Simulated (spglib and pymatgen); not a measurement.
Total pair distribution g(r) of the ideal crystal, all pairs weighted alike, broadened by a Gaussian of σ = 0.08 Å:

(r (Å), g(r)): (2.3, 0.00); (2.4, 0.01); (2.5, 0.29); (2.6, 2.55); (2.7, 5.99); (2.8, 3.65); (2.9, 0.53); (3.0, 0.02); (3.1, 0.00); (3.2, 0.00); (3.3, 0.00); (3.4, 0.00); (3.5, 0.01); (3.6, 0.21); (3.7, 1.50); (3.8, 4.11); (3.9, 4.65); (4.0, 2.22); (4.1, 0.45); (4.2, 0.03); (4.3, 0.00); (4.4, 0.00); (4.5, 0.08); (4.6, 0.82); (4.7, 2.26); (4.8, 1.94); (4.9, 0.54); (5.0, 0.04); (5.1, 0.00); (5.2, 0.05); (5.3, 0.33); (5.4, 0.94); (5.5, 1.18); (5.6, 0.56); (5.7, 0.13); (5.8, 0.02); (5.9, 0.21); (6.0, 1.71)

Problem. To which candidate does the pair distribution belong?
A. Li3ErBr6, C2 (No. 5), a = 6.8507 Å, b = 11.8230 Å, c = 6.8332 Å, α = γ = 90.00°, β = 109.64°
B. Li2MgBr4, Cmmm (No. 65), a = 7.7512 Å, b = 10.9556 Å, c = 3.8648 Å, α = β = γ = 90.00°
C. Li3BrO, Pm-3m (No. 221), a = b = c = 3.9486 Å, α = β = γ = 90.00°

Solution. B, Li2MgBr4, Cmmm (No. 65), a = 7.7512 Å, b = 10.9556 Å, c = 3.8648 Å, α = β = γ = 90.00°

Other candidates: Li3BrO, DFT-relaxed, Materials Project mp-28593; Li3ErBr6, DFT-relaxed, Materials Project mp-1222492.

Coordinates from mp-29009 of the Materials Project (computed, not measured). Worked out with spglib and pymatgen to 0.01 Å.
